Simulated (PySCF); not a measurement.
Br2Pb, charge -1, doublet, at a GFN2-xTB geometry (such geometries of metal compounds can be far from the true shape) (a state made from the parent by changing its charge; the spin is typed, not shown lowest) (core potentials on Pb). Base run: HF/def2-SVP run with PySCF.

Here is a job for PySCF.
```python
from pyscf import gto, scf

mol = gto.Mole()
mol.atom = '''
    Pb    0.00230907    0.00052480    0.72009891
    Br    1.27870100   -1.88230304   -0.84628204
    Br   -1.28411083    1.88107350   -0.84080683
'''
mol.basis = 'def2-svp'
mol.ecp = {'Pb': 'def2-svp'}
mol.charge = -1
mol.spin = 1
mol.verbose = 4
mol.build()

mf = scf.UHF(mol)
mf.kernel()
```

Variants of this job, named by their change:

```json
[
 {"change": "base", "E (Eh)": "-5336.21004", "HOMO (eV)": "-2.12", "<S^2>": "0.759", "core-seconds (rough)": "2"},
 {"change": "functional = blyp", "E (Eh)": "-5340.75238", "HOMO (eV)": "1.40", "<S^2>": "0.751", "core-seconds (rough)": "8"},
 {"change": "functional = blyp; dispersion = d4", "E (Eh)": "-5340.75999", "HOMO (eV)": "1.40", "<S^2>": "0.751", "core-seconds (rough)": "10"},
 {"change": "functional = pbe0", "E (Eh)": "-5340.14124", "HOMO (eV)": "0.11", "<S^2>": "0.753", "core-seconds (rough)": "10"},
 {"change": "functional = revpbe", "E (Eh)": "-5340.36861", "HOMO (eV)": "1.13", "<S^2>": "0.752", "core-seconds (rough)": "9"},
 {"change": "functional = o3lyp", "E (Eh)": "-5342.03468", "HOMO (eV)": "0.80", "<S^2>": "0.753", "core-seconds (rough)": "10"},
 {"change": "functional = scan", "E (Eh)": "-5341.21065", "HOMO (eV)": "0.73", "<S^2>": "0.753", "core-seconds (rough)": "20"},
 {"change": "functional = lc_wpbe", "E (Eh)": "-5340.04740", "HOMO (eV)": "-2.30", "<S^2>": "0.755", "core-seconds (rough)": "20"},
 {"change": "functional = pw91,pw91", "E (Eh)": "-5341.13079", "HOMO (eV)": "1.08", "<S^2>": "0.752", "core-seconds (rough)": "9"},
 {"change": "functional = m062x", "E (Eh)": "-5340.69996", "HOMO (eV)": "-0.93", "<S^2>": "0.756", "core-seconds (rough)": "10"},
 {"change": "functional = camb3lyp", "E (Eh)": "-5340.94973", "HOMO (eV)": "-0.92", "<S^2>": "0.752", "core-seconds (rough)": "20"},
 {"change": "functional = lda,vwn", "E (Eh)": "-5333.38275", "HOMO (eV)": "1.05", "<S^2>": "0.751", "core-seconds (rough)": "4"},
 {"change": "functional = pbe", "E (Eh)": "-5339.98973", "HOMO (eV)": "1.11", "<S^2>": "0.752", "core-seconds (rough)": "10"}
]
```

Totals shift with the method and basis; they matter in differences.

Open shells are given as the SCF converged; they aren't shown to be the lowest states, and a large step between rows can be another state.
